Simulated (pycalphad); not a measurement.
## Effect of V content in Zr-V

Source of the numbers: pycalphad with the COST 507 light-alloy database (1999); pressure 1 atm. These are 1990s assessments: newer ones move some temperatures and phases. Amounts are mole fractions of atoms. Diffusion is slow at the low end, where real alloys seldom reach equilibrium.

### Question
One of these alloys has its liquidus at 2092 K, its solidus at 2023 K, and holds HCP_A3 0.97, V2ZR 0.03 at 850 K. Which?
A) Zr-3.07V (at.%)
B) Zr-6.15V (at.%)
C) Zr-1.54V (at.%)
D) Zr-12.3V (at.%)

### Answer
A, Zr-3.07V (at.%). The others: Zr-1.54V (at.%), liquidus 2110, solidus 2076; Zr-6.15V (at.%), liquidus 2055, solidus 1911; Zr-12.3V (at.%), liquidus 1980, solidus 1662

Database names, with the compositions (at.%) that they take in these runs: V2ZR: V 67 Zr 33. HCP_A3 is hcp.
